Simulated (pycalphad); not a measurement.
Source of the numbers: pycalphad with the COST 507 light-alloy database (1999); pressure 1 atm. These are 1990s assessments: newer ones move some temperatures and phases. Diffusion is slow at the low end, where real alloys seldom reach equilibrium.

Task: How does the equilibrium phase assembly of Al-19.75Li (wt.%) change on cooling from 1327 °C to 77 °C?

Result: 
```
T (°C)   phases above   phases below
------  -------------  -------------
704.4          LIQUID  ALLI + LIQUID
700.3   ALLI + LIQUID           ALLI
```
Changes were sought between steps of 25 K, so a narrower field can be missed.

Database names, with the compositions (at.%) that they take in these runs: ALLI: Al 51 Li 49.
